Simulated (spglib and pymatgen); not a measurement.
## Ta₂Sn₂O₇: one structure

An unreduced description of a crystal follows.

```
CELL_PARAMETERS angstrom
      5.36426     5.36426    10.72852
      0.00000    10.72852     0.00000
      0.00000     5.36426     5.36426
ATOMIC_POSITIONS crystal
  O  0.63110 0.97652 0.62240
  O  0.75706 0.72652 0.87048
  O  0.50514 0.10056 0.37432
  O  0.13110 0.10056 0.74836
  O  0.13110 0.10056 0.12240
  O  0.00514 0.35056 0.87432
  O  0.63110 0.66354 0.62240
  O  0.63110 0.35056 0.62240
  O  0.13110 0.72652 0.12240
  O  0.63110 0.97652 0.99644
  O  0.25706 0.97652 0.37048
  O  0.13110 0.41354 0.12240
  O  0.13110 0.72652 0.49644
  O  0.63110 0.35056 0.24836
  Sn 0.88110 0.03854 0.87240
  Sn 0.38110 0.53854 0.87240
  Sn 0.88110 0.53854 0.37240
  Sn 0.38110 0.53854 0.37240
  Ta 0.88110 0.03854 0.37240
  Ta 0.88110 0.53854 0.87240
  Ta 0.38110 0.03854 0.87240
  Ta 0.38110 0.03854 0.37240
```

**Question.** What is the symmetry of this crystal? Give space group, standard cell and sites.

**Answer.** Cubic, point group m-3m, Pearson symbol cF88; the primitive cell holds 22 atoms. Sites, in one of the equivalent choices of origin:

Space group Fd-3m, origin choice 1 (No. 227); a = b = c = 10.729 Å, α = β = γ = 90.00°

| atom | site | symmetry | x | y | z |
|---|---|---|---|---|---|
| Ta | 16c | .-3m | 0.1250 | 0.1250 | 0.1250 |
| Sn | 16d | .-3m | 0.6250 | 0.6250 | 0.6250 |
| O | 8b | -43m | 0.5000 | 0.5000 | 0.5000 |
| O | 48f | 2.mm | 0.0000 | 0.0000 | 0.1870 |

Coordinates from mp-3593 of the Materials Project (computed, not measured). (spglib and pymatgen; tolerance 0.01 Å.)
